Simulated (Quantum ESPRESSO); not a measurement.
## Cs2NaInF6 (changed cell): field gradients at the nuclei

```
CELL_PARAMETERS angstrom
      0.00000     4.43667     4.43667
      4.43667     0.00000     4.43667
      4.43667     4.43667     0.00000
ATOMIC_POSITIONS crystal
  Cs 0.75000 0.75000 0.75000
  Cs 0.25000 0.25000 0.25000
  Na 0.50000 0.50000 0.50000
  In 0.00000 0.00000 0.00000
  F  0.76801 0.23199 0.23199
  F  0.23199 0.76801 0.76801
  F  0.23199 0.76801 0.23199
  F  0.76801 0.23199 0.76801
  F  0.23199 0.23199 0.76801
  F  0.76801 0.76801 0.23199
```
The cell was made here from a computed Materials Project entry: F5 and its equivalents moved by 0.04 Å along (-1.00, 0.00, 0.00), space group kept. The parent is Cs2NaInF6 in Fm-3m; whether this form has been observed was not checked. Stability against distortions was not tested.

Computed: field gradients by PBE PAW (JTH datasets; density from pw.x of a modified build of Quantum ESPRESSO, gradients reconstructed from it by a script), 30 Ha, k-mesh 5×5×5 through Γ.

```
site                         site symmetry  Vzz (10²¹ V/m²)   η_Q  ∣C_Q∣ (MHz)
---------------------------  -------------  ---------------  ----  -----------
Cs (atoms 1, 2)                       -43m                0     –    0 (¹³³Cs)
Na (atom 3)                           m-3m                0     –     0 (²³Na)
In (atom 4)                           m-3m                0     –    0 (¹¹⁵In)
F (atoms 5, 6, 7, 8, 9, 10)            4mm             7.80  0.00            –
```

Quadrupole moments taken as inputs (sizes, barn, from the tables of PySCF and pymatgen): ¹³³Cs 0.00343, ²³Na 0.104, ¹¹⁵In 0.77.

Principal values are ordered |Vxx| ≤ |Vyy| ≤ |Vzz|, η = (Vxx − Vyy)/Vzz, and C_Q = eQVzz/h is given by its size. Cores are frozen. Against all-electron runs on small test molecules, this scheme's |Vzz| missed by −6 to +4 % (−29 % in KF) on F. The structure is static (0 K, no zero-point motion).
